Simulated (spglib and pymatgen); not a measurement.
# LiCaAlF₆: a form to analyse

Space group P-31c (No. 163); a = 5.0832 Å, b = 5.0832 Å, c = 9.7496 Å, α = 90.00°, β = 90.00°, γ = 120.00°

| atom | site | symmetry | x | y | z |
|---|---|---|---|---|---|
| Li | 2c | 3.2 | 0.3333 | 0.6667 | 0.2500 |
| Ca | 2b | -3.. | 0.0000 | 0.0000 | 0.0000 |
| Al | 2d | 3.2 | 0.6667 | 0.3333 | 0.2500 |
| F | 12i | 1 | 0.3758 | 0.0313 | 0.1431 |

**Question.** Treat the ions as point charges Li +1, Ca +2, Al +3, F -1: what are the Madelung potentials and the lattice sum per formula unit?

**Answer.** Ewald energy -112.47 eV per LiCaAlF6 (-10852 kJ/mol). Potentials: Li (2c) -13.27 V, Ca (2b) -19.25 V, Al (2d) -31.84 V, F (12i) 12.94 V (zero of potential: the cell average). This is the point-charge term alone, without repulsion, polarisation or covalency.

Structure: Materials Project mp-6134, relaxed with DFT. (spglib and pymatgen; tolerance 0.01 Å.)
